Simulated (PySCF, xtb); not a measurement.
ReO2F, SMILES [O]=[Re](=[O])[F] (connectivity only; charge and spin as stated), neutral, multiplicity 3.

Harmonic wavenumbers (cm⁻¹) from GFN2-xTB run with xtb at its own minimum, in rising order: 152, 177, 243, 522, 907, 922.

### Question
What does B3LYP-D3(BJ)/def2-TZVP (PySCF) give at its own minimum? (An estimate is asked for; the answer gives what the named calculation found.)

### Answer
114, 169, 294, 665, 965, 1036. Paired by order, the mean absolute difference is 69 cm⁻¹ and the zero-point energies are 4.2 and 4.6 kcal/mol.
